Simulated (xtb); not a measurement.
C3H7Se (SMILES [CH2][Se]CC), doublet, geometry from GFN2-xTB. Base run: xtb 6.7.1 with GFN0-xTB.

Input for xtb:
```
$ xtb mol.xyz --gfn 0 --uhf 1 --json

# file mol.xyz
11

C      1.46877991    -0.25432822     0.86543872
Se     0.41554163    -0.05376735    -0.61628463
C     -1.18084504     0.70970004     0.26603329
C     -1.83270670    -0.28399749     1.20658557
H      2.42848559    -0.71064755     0.70009780
H      1.39865856     0.49501331     1.63641543
H     -0.84408946     1.60160783     0.79823436
H     -1.85627806     1.00627080    -0.53722433
H     -1.11878517    -0.61767372     1.95705468
H     -2.67868228     0.18014769     1.71073362
H     -2.18909363    -1.15487441     0.66002031
```

Variants of this job, named by their change:

```csv
change,ΔE vs base (kcal/mol)
base,0.000
etemp = 10,0.000
etemp = 5000,-2.38
acc = 0.0001,0.000
acc = 0.1,0.000
```
